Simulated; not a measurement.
# OH on Al(110): change of the work function

Aim: the work function of Al(110) at several coverages of OH (longbridge site), and the dipole that each adsorbate carries.

Program: an electronic-structure code. Level of theory: plane-wave DFT, PBE, built-in PAW, in the first sound run; inputs show where later runs differ. Results are calculated unless marked as measured.

### Step 1. Starting point

The cell holds 5 atoms: 5 Al. Its edges and angles: a = 4.050 Å, b = 2.864 Å, c = 23.728 Å, α = 90.0°, β = 90.0°, γ = 90.0°. Vacuum lies along c.

Coordinates:

```cif
data_structure
_symmetry_space_group_name_H-M 'P 1'
_symmetry_Int_Tables_number 1
_cell_length_a 4.0500
_cell_length_b 2.8638
_cell_length_c 23.7276
_cell_angle_alpha 90.000
_cell_angle_beta 90.000
_cell_angle_gamma 90.000
_cell_volume 275.20
loop_
_atom_site_label
_atom_site_type_symbol
_atom_site_fract_x
_atom_site_fract_y
_atom_site_fract_z
_atom_site_occupancy
Al1 Al 0.00000 0.00000 0.37931 1
Al2 Al 0.50000 0.50000 0.43965 1
Al3 Al 0.00000 0.00000 0.50000 1
Al4 Al 0.50000 0.50000 0.56035 1
Al5 Al 0.00000 0.00000 0.62069 1
```

### Step 2. The clean slab

The bare slab comes first, as the zero from which every change is counted. The two lowest layers are held at bulk places and the upper ones relax. The dipole correction removes the false field that a one-sided slab makes across the periodic vacuum, so each face gets a flat vacuum level of its own.

input.yaml reads:

```yaml
crystal:
  lattice:
    - [4.05, 0.0, 0.0]
    - [0.0, 2.8637824638, 0.0]
    - [0.0, 0.0, 23.7275649276]
  atoms:
    - { symbol: Al, position: [0.0, 0.0, 0.3793056737] }
    - { symbol: Al, position: [0.5, 0.5, 0.4396528368] }
    - { symbol: Al, position: [0.0, 0.0, 0.5] }
    - { symbol: Al, position: [0.5, 0.5, 0.5603471632] }
    - { symbol: Al, position: [0.0, 0.0, 0.6206943263] }
kpoints:
  mp_grid: { grid: [8, 10, 1] }
hamiltonian:
  xc: pbe
scf:
  occupations: { method: fermi_dirac, width: 0.1 }
  convergence: { dr2_threshold: 1.0e-08 }
efield:
  axis: 3
  dipole_correction: true
  ramp_position: 0.97
  ramp_width: 0.06
relax:
  f_tol: 0.02
  max_steps: 60
  constraints: [{ sites: [0, 1] }]
output:
  write_potential: true
  write_density: true
  volumetric_format: npy
```

Command:

```console
$ dft run input.yaml --threads 4 --pin off --max-ram 6144MiB --backend cpu --events-out ev --progress --plain --runs-dir out
```

Numbers of over 12 decimals in the logs are rounded to 6 here.

Output:

```text
Engine: dft, aarch64-unknown-linux-gnu
Pseudopotentials: kind: paw
Pseudopotential: Al, paw, valence charge 3, recommended cutoff 420 eV (normal), Al.paw
Functional definition: PBE
  parameter kappa = 0.804
  parameter beta = 0.066725
  exchange = pbe_x(kappa = kappa, mu = beta*pi^2/3)
  correlation = pbe_c(beta = beta)
Crystal: 5 atoms, lattice volume = 275.200 Å³
Basis set: ecut = 420 eV, 5383 PW (Γ), exchange–correlation on 60×40×320 points (8 copies of the dense FFT grid, shifted against one another)
Bands: 13, of which v1, the nominal top of the filled ones, is band 8 counted from 1 (7 counted from 0)
Symmetry: 4 space group operations
k-points: 30 of 80
Non-local potential: Al, projectors of the file, l = 0: 2, l = 1: 2, l = 2: 1
PAW form: soft (Blöchl's): semilocal exchange-correlation on the pseudo side does not see the compensation charge
PAW one-centre angular grid: Al, 110 points (default); XC on 64 Gauss nodes
Initial density: superposition of atomic densities (neutral atoms: chi_scale 0, normalization atom), corrected by the library's trained network
Initial wavefunctions: pseudopotential atomic-orbital guess
Functional: x = pbe(κ = 0.804, μ = 0.219515), c = pbe(β = 0.066725)
SCF iter   1: F=—  HF=-2686.120360 eV  |F-HF|=—  |Δ(HF+E_count)|=         —  Δρ=1.03e-3  dr2=5.06e-3  ethr=1.77e-3  p=0.000 e·Å  D=8.51e-15 V/Å  ΔV_dip=-0.00 eV  dr2_dipole=9.03e-11  V_vac-E_F(+/−)=3.92/3.92 eV  ⟨swp⟩=8.9  Hψ=3210  notcnv=0
efield: sawtooth ramp at fractional position 0.9700 (set: `efield.ramp_position`, or a place that a band, a saddle search or an elastic batch's reference lends), width 0.0600; the density the first Hamiltonian is built on has a dipole p = 0.000 e·Å; the dipole correction subtracts the counter field D = 8.51e-15 V/Å, which shifts the + side's vacuum level by -0.00 eV against the − side's; the planar-averaged density in the ramp window peaks in size at 5.3e-6 e/Å³
preconditioner: auto → LDOS  [metal: Δε(μ)=0.036 eV  Ē_g=6.210 eV  σ=0.100 eV  W_gap=0.09  n_scr=22 (ndim 8)  ℏωp=8.7 eV  f_vac=0.557  D(μ)=2.53/eV (n_scr^D=8)  β→1.0]
SCF iter   2: F=—  HF=-2686.120757 eV  |F-HF|=—  |Δ(HF+E_count)|=   3.98e-4  Δρ=2.65e-4  dr2=3.50e-4  ethr=3.37e-5  p=0.000 e·Å  D=1.17e-5 V/Å  ΔV_dip=-0.00 eV  dr2_dipole=5.25e-12  V_vac-E_F(+/−)=3.98/3.98 eV  ⟨swp⟩=2.4  Hψ=909  notcnv=0
SCF iter   3: F=—  HF=-2686.120885 eV  |F-HF|=—  |Δ(HF+E_count)|=   1.27e-4  Δρ=7.90e-5  dr2=3.11e-5  ethr=2.34e-6  p=0.000 e·Å  D=4.50e-6 V/Å  ΔV_dip=-0.00 eV  dr2_dipole=3.13e-11  V_vac-E_F(+/−)=3.99/3.99 eV  ⟨swp⟩=2.5  Hψ=681  notcnv=0
SCF iter   4: F=—  HF=-2686.120982 eV  |F-HF|=—  |Δ(HF+E_count)|=   9.73e-5  Δρ=2.01e-5  dr2=1.89e-6  ethr=2.07e-7  p=0.000 e·Å  D=7.17e-7 V/Å  ΔV_dip=-0.00 eV  dr2_dipole=1.03e-11  V_vac-E_F(+/−)=3.98/3.98 eV  ⟨swp⟩=2.6  Hψ=662  notcnv=0
SCF iter   5: F=—  HF=-2686.120991 eV  |F-HF|=—  |Δ(HF+E_count)|=   9.33e-6  Δρ=5.24e-6  dr2=1.43e-7  ethr=1.26e-8  p=0.000 e·Å  D=1.89e-7 V/Å  ΔV_dip=-0.00 eV  dr2_dipole=4.85e-13  V_vac-E_F(+/−)=3.99/3.99 eV  ⟨swp⟩=2.6  Hψ=642  notcnv=0
SCF iter   6: F=-2686.120991 eV  HF=-2686.120991 eV  |F-HF|=1.02e-8  |Δ(HF+E_count)|=   2.37e-7  Δρ=9.00e-7  dr2=5.63e-9  ethr=6.67e-11  p=-0.000 e·Å  D=-3.85e-8 V/Å  ΔV_dip=0.00 eV  dr2_dipole=1.56e-13  V_vac-E_F(+/−)=3.99/3.99 eV  ⟨swp⟩=7.9  Hψ=2832  notcnv=0
SCF 1 converged in 6 iterations: F = -2686.120991 eV  dr2 = 5.63e-9
  greatest PAW one-centre occupation: 0.484 electrons in one spin orbital (limit 2), on the Al atom at site 0 (counted from 0), in its partial waves of l = 0
relax step   1: F+E_penalty+E_count = -2686.12099146 eV  Δ(F+E_penalty+E_count) = +0.000e0 eV  max|allowed force component| = 2.224e-1 eV/Å  Δτ_max = 0.0000 Å  (6 SCF iters, accepted)
Initial density: handed on by an earlier stage of this run
Initial wavefunctions: those handed on with the density
iter 1 solved again at ethr=5.03e-5 eV; its pass at ethr=3.10e-3 eV (dr2=7.55e-3 eV) is discarded
SCF iter   1: F=—  HF=-2686.134088 eV  |F-HF|=—  |Δ(HF+E_count)|=         —  Δρ=1.00e-3  dr2=9.92e-3  ethr=5.03e-5  p=-0.000 e·Å  D=-4.09e-8 V/Å  ΔV_dip=0.00 eV  dr2_dipole=5.54e-5  V_vac-E_F(+/−)=4.01/4.01 eV  ⟨swp⟩=2.4  Hψ=2332  notcnv=0
efield: sawtooth ramp at fractional position 0.9700 (set: `efield.ramp_position`, or a place that a band, a saddle search or an elastic batch's reference lends), width 0.0600; the density the first Hamiltonian is built on has a dipole p = -0.000 e·Å; the dipole correction subtracts the counter field D = -4.09e-8 V/Å, which shifts the + side's vacuum level by +0.00 eV against the − side's; the planar-averaged density in the ramp window peaks in size at 6.0e-8 e/Å³
eigensolver tolerance schedule calibrated: the retry pair's looser diagonalisation under-reported the residual by θ = 0.24 (0.13/decade); ethr = c·dr2/N_el runs at the constant in force after the calibration composes with the one it found (an armed cap, an earlier calibration), c = 5.6e-2
preconditioner: auto → LDOS  [metal: Δε(μ)=0.046 eV  Ē_g=6.256 eV  σ=0.100 eV  W_gap=0.11  n_scr=22 (ndim 8)  ℏωp=8.7 eV  f_vac=0.561  D(μ)=2.44/eV (n_scr^D=8)  β→1.0]
SCF iter   2: F=—  HF=-2686.132290 eV  |F-HF|=—  |Δ(HF+E_count)|=   1.80e-3  Δρ=4.77e-4  dr2=1.52e-3  ethr=3.70e-5  p=0.001 e·Å  D=8.03e-4 V/Å  ΔV_dip=-0.02 eV  dr2_dipole=6.26e-6  V_vac-E_F(+/−)=3.97/3.99 eV  ⟨swp⟩=2.3  Hψ=659  notcnv=0
SCF iter   3: F=—  HF=-2686.132244 eV  |F-HF|=—  |Δ(HF+E_count)|=   4.56e-5  Δρ=9.00e-5  dr2=6.88e-5  ethr=5.68e-6  p=-0.000 e·Å  D=-2.07e-4 V/Å  ΔV_dip=0.00 eV  dr2_dipole=1.23e-6  V_vac-E_F(+/−)=4.00/3.99 eV  ⟨swp⟩=2.1  Hψ=647  notcnv=0
SCF iter   4: F=—  HF=-2686.132351 eV  |F-HF|=—  |Δ(HF+E_count)|=   1.06e-4  Δρ=1.97e-5  dr2=2.40e-6  ethr=2.57e-7  p=-0.000 e·Å  D=-1.62e-4 V/Å  ΔV_dip=0.00 eV  dr2_dipole=2.43e-7  V_vac-E_F(+/−)=4.00/3.99 eV  ⟨swp⟩=2.2  Hψ=659  notcnv=0
SCF iter   5: F=—  HF=-2686.132359 eV  |F-HF|=—  |Δ(HF+E_count)|=   8.47e-6  Δρ=4.75e-6  dr2=1.39e-7  ethr=8.95e-9  p=-0.000 e·Å  D=-2.08e-4 V/Å  ΔV_dip=0.00 eV  dr2_dipole=7.13e-9  V_vac-E_F(+/−)=4.00/3.99 eV  ⟨swp⟩=2.7  Hψ=686  notcnv=0
SCF iter   6: F=—  HF=-2686.132359 eV  |F-HF|=—  |Δ(HF+E_count)|=   8.33e-8  Δρ=1.46e-6  dr2=1.43e-8  ethr=3.73e-11  p=-0.000 e·Å  D=-2.13e-4 V/Å  ΔV_dip=0.01 eV  dr2_dipole=2.72e-10  V_vac-E_F(+/−)=4.00/3.99 eV  ⟨swp⟩=10.1  Hψ=2723  notcnv=0
SCF iter   7: F=-2686.132359 eV  HF=-2686.132359 eV  |F-HF|=2.96e-9  |Δ(HF+E_count)|=   3.93e-8  Δρ=2.75e-7  dr2=2.85e-10  ethr=3.73e-11  p=-0.000 e·Å  D=-2.15e-4 V/Å  ΔV_dip=0.01 eV  dr2_dipole=1.17e-11  V_vac-E_F(+/−)=4.00/3.99 eV  ⟨swp⟩=9.1  Hψ=2400  notcnv=0
SCF 2 converged in 7 iterations: F = -2686.132359 eV  dr2 = 2.85e-10
relax step   2: F+E_penalty+E_count = -2686.13235942 eV  Δ(F+E_penalty+E_count) = -1.137e-2 eV  max|allowed force component| = 5.198e-2 eV/Å  Δτ_max = 0.0966 Å  (7 SCF iters, accepted)
SCF iter   1: F=—  HF=-2686.132749 eV  |F-HF|=—  |Δ(HF+E_count)|=         —  Δρ=2.18e-4  dr2=6.63e-4  ethr=1.63e-5  p=-0.000 e·Å  D=-2.15e-4 V/Å  ΔV_dip=0.01 eV  dr2_dipole=6.07e-6  V_vac-E_F(+/−)=4.00/3.99 eV  ⟨swp⟩=2.0  Hψ=1260  notcnv=0
efield: sawtooth ramp at fractional position 0.9700 (set: `efield.ramp_position`, or a place that a band, a saddle search or an elastic batch's reference lends), width 0.0600; the density the first Hamiltonian is built on has a dipole p = -0.000 e·Å; the dipole correction subtracts the counter field D = -2.15e-4 V/Å, which shifts the + side's vacuum level by +0.01 eV against the − side's; the planar-averaged density in the ramp window peaks in size at 4.4e-8 e/Å³
preconditioner: auto → LDOS  [metal: Δε(μ)=0.042 eV  Ē_g=6.244 eV  σ=0.100 eV  W_gap=0.11  n_scr=22 (ndim 8)  ℏωp=8.7 eV  f_vac=0.559  D(μ)=2.43/eV (n_scr^D=8)  β→1.0]
SCF iter   2: F=—  HF=-2686.132604 eV  |F-HF|=—  |Δ(HF+E_count)|=   1.45e-4  Δρ=1.00e-4  dr2=6.41e-5  ethr=4.42e-6  p=-0.000 e·Å  D=-2.57e-4 V/Å  ΔV_dip=0.01 eV  dr2_dipole=5.03e-7  V_vac-E_F(+/−)=4.00/3.99 eV  ⟨swp⟩=2.6  Hψ=824  notcnv=0
SCF iter   3: F=—  HF=-2686.132729 eV  |F-HF|=—  |Δ(HF+E_count)|=   1.26e-4  Δρ=2.11e-5  dr2=5.35e-6  ethr=4.27e-7  p=-0.000 e·Å  D=-1.19e-4 V/Å  ΔV_dip=0.00 eV  dr2_dipole=4.51e-7  V_vac-E_F(+/−)=4.00/3.99 eV  ⟨swp⟩=2.4  Hψ=618  notcnv=0
SCF iter   4: F=—  HF=-2686.132737 eV  |F-HF|=—  |Δ(HF+E_count)|=   8.19e-6  Δρ=4.92e-6  dr2=2.79e-7  ethr=3.57e-8  p=-0.000 e·Å  D=-1.40e-4 V/Å  ΔV_dip=0.00 eV  dr2_dipole=3.34e-9  V_vac-E_F(+/−)=4.00/3.99 eV  ⟨swp⟩=2.3  Hψ=637  notcnv=0
SCF iter   5: F=-2686.132738 eV  HF=-2686.132738 eV  |F-HF|=1.76e-8  |Δ(HF+E_count)|=   7.77e-8  Δρ=1.23e-6  dr2=6.58e-9  ethr=6.67e-11  p=-0.000 e·Å  D=-1.19e-4 V/Å  ΔV_dip=0.00 eV  dr2_dipole=7.75e-12  V_vac-E_F(+/−)=3.99/3.99 eV  ⟨swp⟩=8.2  Hψ=2887  notcnv=0
SCF 3 converged in 5 iterations: F = -2686.132738 eV  dr2 = 6.58e-9
relax step   3: F+E_penalty+E_count = -2686.13273755 eV  Δ(F+E_penalty+E_count) = -3.781e-4 eV  max|allowed force component| = 1.131e-2 eV/Å  Δτ_max = 0.0135 Å  (5 SCF iters, accepted)
NSCF: frozen V_eff on 30 k-points
the band table was solved once a step of the walk had ended and its energy, with any forces and stress, was formed, with the checks that follow a solve (3656 applications of the Hamiltonian). They found nothing against the state; the energy, forces and stress were not computed again (output.eigenvalues in the input reference)
WARN: The output density's exchange-correlation potential varies sharply where the density is thin. Do not read a vacuum level from v_tot or v_xc, or from such a field of the output density. On a cell that repeats whose density bears no net charge and no dipole along the vacuum's axis use v_es (v_loc + v_h of the components); under efield.dipole_correction with no amplitude use v_es + v_field, which holds any externa [...]
SCF converged after 5 iterations
Free energy (F): -2686.132738 eV
Harris-Foulkes:  -2686.132738 eV  (|F-HF|=1.76e-8)
Internal energy: -2686.055265 eV  (E = F + TS)
E sigma→0 (E₀):  -2686.094001 eV
Entropy (-TS):   -0.077473 eV (-15.495 meV/atom)
Fermi energy:    -0.324241 eV
Dipole field:    D = -0.000116 V/Å  (p = -0.000176 e·Å, saw-weighted, corrected)
Work function:   Φ+ = 3.9949 eV   Φ− = 3.9922 eV
Levels:          The Fermi level and band energies are counted from a zero that moves with the ramp; work functions are not
--- Per-component energies (eV) ---
  E_band       = -67.037371
  E_kinetic    = 106.992727
  E_local      = -3316.049869  (includes V_loc(G=0)·N_el)
  E_nonlocal   = 52.541009
  E_hartree    = 1623.450359
  E_xc         = -194.584552
  E_vxc        = -139.262450  (∫ρ·V_xc dr)
  E_paw        = -2336.476095  (= ΣΔE_a)
  E_vpaw       = -18.159634  (= ΣTr[D̂ρ^β])
  E_aug_tail   = -0.000011  (compensation charges beyond the density's cutoff)
  E_efield     = 0.000000  (sawtooth field / dipole correction)
  E_vefield    = -0.000037  (∫n·V_field dr)
  E_ewald      = 1378.071166
  E_smearing   = -0.077473  (= −TS)
  E_closure    = -0.000000  (closes the sum)
  Σ components = -2686.132738   (vs F -2686.132738, Δ=0.00e0)
--- Forces (eV/Å), atoms counted from 1 ---
  atom   1  Al     0.00000000     0.00000000     0.17191758
  atom   2  Al     0.00000000     0.00000000    -0.17258226
  atom   3  Al     0.00000000     0.00000000     0.01131119
  atom   4  Al     0.00000000     0.00000000    -0.00776656
  atom   5  Al     0.00000000     0.00000000    -0.00286376
  max |Σ_I F_I| component: 1.62e-5 eV/Å
--- Band table (eV; the first three rows and the last of 30) ---
  k-point 0: bands = [... 4 lower, -2.8147, -1.4319, -1.2153, -1.0817, 0.3482, 1.3723, 1.7080, 3.0230, ... 1 higher]
  k-point 1: bands = [... 4 lower, -2.6498, -1.2646, -1.0505, -0.9199, 0.5134, 1.5375, 1.8516, 2.8769, ... 1 higher]
  k-point 2: bands = [... 4 lower, -2.1548, -0.8722, -0.5560, -0.4821, 0.4493, 0.9403, 1.7353, 2.0325, ... 1 higher]
  k-point 29: bands = [... 4 lower, -3.0322, -3.0114, -2.8411, -1.7330, -1.0960, -0.0187, 0.3412, 0.5050, ... 1 higher]
--- Relaxed structure (3 steps of the walk, 3 accepted, 0 SCFs on fresh bases) ---
  F+E_penalty+E_count = -2686.13273755 eV   max|allowed force component| = 1.131e-2 eV/Å
  atoms:
    - { symbol: Al, position: [0.0, 0.0, 0.3793056737] }
    - { symbol: Al, position: [0.5, 0.5, 0.4396528368] }
    - { symbol: Al, position: [0.0, 0.0, 0.498766] }
    - { symbol: Al, position: [0.5, 0.5, 0.560974] }
    - { symbol: Al, position: [0.0, 0.0, 0.616776] }
```

It took 8.7 s on 4 threads of Arm Neoverse V1, shared host; peak memory 0.49 GiB.

Step by step:

```tsv
step	energy less that of the first step (eV)	largest force component (eV/Å)
1	0.0000	0.2224
2	-0.0114	0.0520
3	-0.0117	0.0113
```

Forces are held to the 4 operations that the run works with; a distortion that breaks them can't arise in this run.

The atoms that moved most (Å):

```tsv
atom	dx	dy	dz	length
Al5	0.000	0.000	-0.093	0.093
Al3	0.000	0.000	-0.029	0.029
Al4	0.000	0.000	0.015	0.015
```

This step gave:

```yaml
energy_at_zero_smearing: -2686.0940 eV
work_function_upper_face: 3.995 eV
dipole_along_the_normal: -1.76e-4 e·Å
```

Running mean over 1.432 Å of the planar mean; the ramp of the sawtooth is left out. The electron's electrostatic potential energy less the Fermi level by z:

```tsv
z (Å)	electron's electrostatic potential energy less the Fermi level (eV)
3	3.99
4	3.99
5	3.99
6	3.95
7	3.59
8	0.664
9	-3.65
10	-4.67
11	-4.82
12	-4.64
13	-4.67
14	-4.99
15	-2.40
16	2.24
17	3.82
18	3.98
19	3.99
20	3.99
```

The relaxation took 3 steps and lowered the energy by 0.012 eV; the largest force on the free atoms ends at 0.011 eV/Å.

The work function of the upper face is 3.99 eV.

[end of part 1 of 5]

[Logs are printed without paths, hosts, clocks, repeated set-up lines and the standing remarks that a program may print on its own settings, such as how far it seeks lower states.]

[Hosts, paths, dates, database ids (printed as entryN), source tags and the programs' standing remarks are cut or masked in the printed files.]

[Maps of the electrostatic potential energy from the program leave out the sawtooth potential of an applied field or a dipole correction, so their vacuum need not be flat; planar profiles and work functions include it.]
